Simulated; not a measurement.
Seven cases of bond dissociation energy with Al to Br (electronic energies, kcal/mol); geometries: B3LYP-D3(BJ)/def2-TZVP. The cases were drawn at random from those of this class that have a high level and all functionals, leaving out states under which another spin lies or may lie. Left out are anions, K, Ca, elements past Kr, ionisation of Li, Na and Mg, pi-pi* triplets of linear molecules and other triplets made from a closed-shell parent. Runs that doubt their state, and full CI more than 15 mEh from coupled cluster, are set aside; a case stays where another high level and all functionals remain. AFQMC serves as high level only in triple zeta or larger, with a steady walk, a bar under 0.8 kcal/mol and agreement with other high levels or trials where they ran; where none ran, an unstable determinant or (outside 3d species) a high T1 diagnostic also bars it, so strongly correlated cases are thinned. No case was kept or dropped by the size of a functional's miss. High levels with a bar over 0.5 kcal/mol are left out too, and the seventh case lies inside the range of the six. Affinities count positive where energy is released, gaps as the second state minus the first. r2SCAN is by the program in def2-TZVPD. High levels: P = CCSD(T)/CBS(cc-pV(Q+d)Z,cc-pV(5+d)Z) + [CCSDT(Q) - CCSD(T)]/cc-pV(D+d)Z + core + X2C; Q = CCSD(T)/CBS(cc-pV(Q+d)Z,cc-pV(5+d)Z) + [CCSDT(Q) - CCSD(T)]/cc-pV(T+d)Z + [CCSDTQ - CCSDT(Q)]/cc-pV(D+d)Z + core + X2C; R = CCSD(T)/CBS(cc-pV(T+d)Z,cc-pV(Q+d)Z) + [CCSDT(Q) - CCSD(T)]/cc-pV(D+d)Z + core + X2C; S = CCSD(T)/CBS(cc-pVQZ,cc-pV5Z) + [CCSDT(Q) - CCSD(T)]/cc-pVDZ. Open shells are spin-unrestricted; no spin-orbit coupling. Correlated methods leave the cores frozen (noble-gas shells, and filled d and f shells in the p block). Rows without X2C or -DK are non-relativistic. CBS(X,Y): correlation extrapolated as X^-3, Hartree-Fock from the larger set (Q,5: extrapolated as (X+1)exp(-9√X)). A bracket is a step between two methods taken in the basis named. Functionals run without relativity, which enters their misses. '+ core + X2C': CCSD(T) terms for core correlation (cc-pwCVTZ, 1s frozen past Ne) and scalar relativity (cc-pVTZ-DK). Where a partner has so few electrons that a lower coupled-cluster level is exact, that level stands in. Spin-orbit terms, left out, reach several kcal/mol for Br and I, and more for heavier atoms. The restricted determinant of C2H2Cl2 (Cl/C=C/Cl, singlet) is unstable towards broken spin symmetry in at least one set run. The UHF reference of C2H2Cl ([H]/[C]=C\Cl, doublet) is spin-contaminated (<S^2> up to 0.20 over the pure value in the sets run).

```csv
case,r2SCAN,level,high level
"C2H2Cl2 ((E)-1,2-dichloroethene, SMILES Cl/C=C/Cl) → Cl (doublet) + C2H2Cl (SMILES [H]/[C]=C\Cl, doublet)",93.3,R,97.1
"CCl4 (tetrachloromethane, SMILES ClC(Cl)(Cl)Cl) → CCl3 (SMILES Cl[C](Cl)Cl, doublet) + Cl (doublet)",64.3,R,70.2
"CH4S (methanethiol, SMILES CS) → CH3S (SMILES C[S], doublet) + H (doublet)",88.9,P,92.4
"BPH4 (SMILES PB) → BH2 (SMILES [BH2], doublet) + PH2 (SMILES [PH2], doublet)",89.8,Q,93.6
"BBr2F (dibromo(fluoro)borane, SMILES FB(Br)Br) → BBrF (SMILES F[B]Br, doublet) + Br (doublet)",102.9,S,105.1
"C2H5Cl (SMILES CCCl) → CH2Cl (SMILES [CH2]Cl, doublet) + CH3 (SMILES [CH3], doublet)",87.2,R,96.3
"CCl3F (trichloro(fluoro)methane, SMILES FC(Cl)(Cl)Cl) → F (doublet) + CCl3 (SMILES Cl[C](Cl)Cl, doublet)",102.8,R,withheld
```

Problem. Fit a straight line from r2SCAN to the high level over the first six rows by least squares, predict the seventh, and compare with the calculation.

Solution. Means: r2SCAN 87.73, high level 92.45. Sxx = 816.053, Sxy = 739.4, slope 0.9061, intercept +12.95 kcal/mol; residual standard deviation 2.4 kcal/mol. Seventh row: 0.9061·(102.8) +12.95 = 106.1 kcal/mol. The calculation gave 107.2 kcal/mol: the line differs from it by -1.1, r2SCAN itself by -4.4.
